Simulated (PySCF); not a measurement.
The group X on CF3-X is varied. All species are isolated molecules in the gas phase. Strings in code marks are SMILES.

The four lowest singlet excitations (Tamm–Dancoff). The numbers are results of ωB97X-D3(BJ)/def2-TZVP // B3LYP-D3(BJ)/def2-TZVP in PySCF, not measurements. Excitations are Tamm–Dancoff values on a coarser integration grid. The basis has no diffuse functions, so Rydberg states are missing or too high.

```json
[
 {"state": "S1", "energy (eV)": "4.83", "wavelength (nm)": "257", "oscillator strength": "0.000"},
 {"state": "S2", "energy (eV)": "4.83", "wavelength (nm)": "257", "oscillator strength": "0.000"},
 {"state": "S3", "energy (eV)": "8.42", "wavelength (nm)": "147", "oscillator strength": "0.371"},
 {"state": "S4", "energy (eV)": "9.72", "wavelength (nm)": "128", "oscillator strength": "0.000"}
]
```

Problem. Identify which member gives these states.
A. `FC(F)(F)I`
B. `FC(F)F`
C. `FC(F)(F)[SeH]`
D. `CC(F)(F)F`

Solution. A, `FC(F)(F)I`
